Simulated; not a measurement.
Unnamed-code run on YN (I4mm, 2 atoms in the cell): self-consistent single point.

Level of theory: PBE, PAW files (plane waves; the unnamed code).

```yaml
crystal:
  lattice:
    - [0.00000, 2.42780, 2.42780]
    - [2.42780, 0.00000, 2.42780]
    - [2.42780, 2.42780, 0.00000]
  atoms:
    - { symbol: Y, position: [0.01030, 0.01030, 0.98970] }
    - { symbol: N, position: [0.50000, 0.50000, 0.50000] }
```

Reference input (self-consistent single point, DFT, PBE, plane waves, PAW files): basis.ecutwfc = 30.9 Ry; kpoints.mp_grid.grid = 9 9 9; hamiltonian.xc = pbe; hamiltonian.pseudopotentials = {kind: paw} (the program's default PAW files); scf.occupations.method = fermi_dirac; scf.occupations.width = 0.0007 Ry. This run's input differs from it in these lines:

Input for the unnamed code:
```diff
@@ -17,3 +17,3 @@
 scf:
-  occupations: { method: fermi_dirac, width: 0.0007 Ry }
+  occupations: { method: fermi_dirac, width: 0.0147 Ry }
 output:
```

Output, abridged:

```
SCF iter   1: F=—  HF=-4236.235491 eV  |F-HF|=—  |Δ(HF+E_count)|=         —  Δρ=5.01e-2  dr2=9.82e-1  ethr=3.10e-3  ⟨swp⟩=5.0  Hψ=4824  notcnv=0
all-band conjugate gradients solve this SCF's bands
preconditioner: auto → none
SCF iter   2: F=—  HF=-4236.097809 eV  |F-HF|=—  |Δ(HF+E_count)|=   1.38e-1  Δρ=2.09e-2  dr2=1.43e-1  ethr=3.10e-3  ⟨swp⟩=1.9  Hψ=1744  notcnv=0
SCF iter   3: F=—  HF=-4236.090943 eV  |F-HF|=—  |Δ(HF+E_count)|=   6.87e-3  Δρ=3.09e-3  dr2=2.41e-3  ethr=8.95e-4  ⟨swp⟩=1.7  Hψ=1059  notcnv=0
SCF iter   4: F=—  HF=-4236.091071 eV  |F-HF|=—  |Δ(HF+E_count)|=   1.27e-4  Δρ=3.14e-4  dr2=2.06e-5  ethr=1.50e-5  ⟨swp⟩=2.3  Hψ=1240  notcnv=0
SCF iter   5: F=—  HF=-4236.091079 eV  |F-HF|=—  |Δ(HF+E_count)|=   8.70e-6  Δρ=8.39e-5  dr2=1.27e-6  ethr=1.29e-7  ⟨swp⟩=2.7  Hψ=1635  notcnv=0
SCF iter   6: F=-4236.091080 eV  HF=-4236.091080 eV  |F-HF|=4.88e-8  |Δ(HF+E_count)|=   9.22e-7  Δρ=1.71e-5  dr2=8.22e-8  ethr=6.25e-10  ⟨swp⟩=5.9  Hψ=4485  notcnv=0
SCF 1 converged in 6 iterations: F = -4236.091080 eV  dr2 = 8.22e-8
Free energy (F): -4236.091080 eV
Internal energy: -4236.074710 eV  (E = F + TS)
E sigma→0 (E₀):  -4236.082895 eV
Entropy (-TS):   -0.016370 eV (-8.185 meV/atom)
Fermi energy:    12.570846 eV
--- Forces (eV/Å), atoms counted from 1 ---
  atom   1  Y      0.00000000     0.00000000    -0.11705568
  atom   2  N      0.00000000     0.00000000     0.11700606
--- Stress (GPa, compression-positive) ---
        5.119474       0.000000       0.000000
        0.000000       5.119474       0.000000
        0.000000       0.000000       5.674059
  P = ⅓ Tr σ = 5.3043 GPa (53.043 kbar)
  The stress holds the Pulay correction. Without it, at fixed plane waves, as pw.x and ABINIT print it: P = 5.1464 GPa
```

The run converged in 6 iterations. Against the reference run the free energy falls by 2.6 meV/atom, the pressure hardly changes (5.37 to 5.30 GPa) and the largest force goes from 0.090 to 0.117 eV/Å.

The starting cell has typed, rounded lattice constants, without a prior relaxation at this level. Its lattice was rescaled by up to half a per cent. One atom was moved a little off its site on purpose. With a pressure of about 5 GPa the cell is away from its equilibrium volume at this level. The unnamed code's pressure includes its estimate of the finite-basis (Pulay) stress.
